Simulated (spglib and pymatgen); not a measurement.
The cell below is in an arbitrary setting: basis, origin, orientation and order of atoms are not standard.

```xyz
20
Lattice="-6.5649 1.8151 -5.7619 0.7657 -5.9201 -2.7373 -4.0711 -2.4318 4.1207" Properties=species:S:1:pos:R:3 pbc="T T T"
F     -3.8244    -2.9462    -3.8771
F     -7.9144    -1.0909    -0.5829
F     -4.7846    -0.5244    -2.3608
F     -6.7478    -4.5635    -5.8473
F     -4.2253    -5.3936    -1.3500
F     -2.5686    -0.9979     0.1381
F     -5.7580    -1.0603    -5.2696
F     -2.6053    -4.8543     1.1638
F     -2.8830    -7.7101     0.2398
F     -6.9542    -3.5127    -2.0992
F     -1.5253    -4.0622    -1.6753
F     -5.9808    -2.9768     0.8095
K     -0.5515    -1.7102    -1.4094
K     -1.8009    -4.6096    -4.2531
K     -7.5880    -1.2911    -3.3967
K     -9.1722    -5.3476    -2.9443
K     -5.4866    -4.9786    -3.5987
K     -4.1509    -2.7460    -1.0633
Y     -2.2042    -5.8861    -0.7177
Y     -3.8339    -0.8026    -4.2904
```

What is the symmetry of this crystal? Give space group, standard cell and sites.

Monoclinic, point group 2/m, Pearson symbol mP20; the primitive cell holds 20 atoms. Sites, in one of the equivalent choices of origin:

Space group P2₁/c (No. 14); a = 6.2823 Å, b = 6.5670 Å, c = 10.7795 Å, α = γ = 90.00°, β = 124.17°

```csv
atom,site,symmetry,x,y,z
K,4e,1,0.2763,0.4437,0.2569
K,2d,-1,0.5000,0.0000,0.5000
Y,2a,-1,0.0000,0.0000,0.0000
F,4e,1,0.1056,0.0634,0.2259
F,4e,1,0.2480,0.7318,0.0765
F,4e,1,0.3305,0.1776,0.0499
```

Coordinates from mp-13230 of the Materials Project (computed, not measured). Worked out with spglib and pymatgen to 0.01 Å.
